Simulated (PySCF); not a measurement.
Gas-phase reaction: WF4NH + 2 HF → WF6 + NH3

Energies from PySCF, thermal terms from the rigid-rotor harmonic-oscillator model, ideal gas at 1 bar. † marks an energy on the PBE0/def2-TZVP geometry and frequencies; other levels use their own. MP2 freezes the core. All species are closed-shell singlets. B3LYP is the form with VWN-RPA correlation. W: scalar-relativistic def2 core potential, no spin-orbit coupling. WF4NH: computed as isolated molecules; such fragments, hydroxides, amides, oligomers or adducts are transient or little studied in the gas. MP2 isn't extrapolated to the basis-set limit; its ΔH°(298 K) is -88.4 kJ in def2-SVP and -68.9 kJ in def2-TZVPP. The harmonic model lacks anharmonicity and excited electronic states, which grow with temperature; levels with a mode under 35 cm⁻¹ are left out. Soft modes under 120 cm⁻¹ make the harmonic entropy rough for WF4NH.

ΔH° and ΔS° at 298 K: B3LYP/def2-TZVP† -135 kJ, -149 J/K; BLYP/def2-TZVP† -144 kJ, -149 J/K; M06-2X/def2-TZVP† -104 kJ, -149 J/K; MP2/def2-SVP† -88 kJ, -149 J/K; PBE/def2-SVP -192 kJ, -147 J/K; ωB97X-V/def2-TZVP† -147 kJ, -149 J/K.

With the heat capacities included, give log10 K (1 bar) at 500, 800, 1400, 1600, 2500 K from B3LYP/def2-TZVP†, BLYP/def2-TZVP†, M06-2X/def2-TZVP†, MP2/def2-SVP†, PBE/def2-SVP, ωB97X-V/def2-TZVP†.


| T (K) | B3LYP/def2-TZVP† | BLYP/def2-TZVP† | M06-2X/def2-TZVP† | MP2/def2-SVP† | PBE/def2-SVP | ωB97X-V/def2-TZVP† |
|---|---|---|---|---|---|---|
| 500 | 6.2 | 7.2 | 2.9 | 1.4 | 12.3 | 7.5 |
| 800 | 0.8 | 1.4 | -1.2 | -2.2 | 4.7 | 1.6 |
| 1400 | -3.0 | -2.7 | -4.2 | -4.8 | -0.7 | -2.6 |
| 1600 | -3.7 | -3.4 | -4.7 | -5.2 | -1.6 | -3.3 |
| 2500 | -5.2 | -5.0 | -5.9 | -6.2 | -3.9 | -5.0 |
